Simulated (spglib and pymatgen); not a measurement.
```cif
data_Er12Pt4
_chemical_formula_sum 'Er12 Pt4'
_space_group_name_H-M_alt 'Pnma'
_space_group_IT_number 62
_space_group_name_Hall '-P 2ac 2n'
_cell_length_a 6.96292
_cell_length_b 9.50403
_cell_length_c 6.39340
_cell_angle_alpha 90.000
_cell_angle_beta 90.000
_cell_angle_gamma 90.000
loop_
_atom_site_label
_atom_site_type_symbol
_atom_site_symmetry_multiplicity
_atom_site_Wyckoff_symbol
_atom_site_fract_x
_atom_site_fract_y
_atom_site_fract_z
_atom_site_occupancy
Er1 Er 8 d 0.32364 0.06201 0.31861 1
Er2 Er 4 c 0.02714 0.75000 0.36820 1
Pt1 Pt 4 c 0.11364 0.25000 0.04919 1
```

Q: Decompose the zone-centre vibrations into irreducible representations and say which are IR or Raman active.

A: Point group mmm, 16 atoms in the primitive cell, 48 modes. Γ = 7Ag + 5B1g + 7B2g + 5B3g + 5Au + 7B1u + 5B2u + 7B3u. Acoustic: B1u + B2u + B3u. IR active: 6B1u + 4B2u + 6B3u. Raman active: 7Ag + 5B1g + 7B2g + 5B3g. Silent: 5Au. (Labels as in phonopy's character tables, standard setting.)

Structure: Materials Project mp-1189835, relaxed with DFT. By spglib and pymatgen, symprec 0.01 Å.
